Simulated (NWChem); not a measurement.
Isomers of C₂H₅FOSi, each optimised at B3LYP/6-31G* with NWChem, gas phase unless a solvent is named. Flexible species stand in one conformer each, which need not be the lowest. Pople sets run with spherical d functions. Shieldings are non-relativistic GIAO values without spin-orbit effects.

A: C(=C\F)/[SiH2]O
B: C(F)[SiH2]C=O
C: C=CO[SiH2]F
D: [C@@H](F)([SiH3])C=O

### Question
Rank them by 29Si shift against tetramethylsilane, B3LYP/6-31G* (ppm), lowest first.

### Answer
B (-42.4), D (-38.1), C (-6.5), A (-4.4)
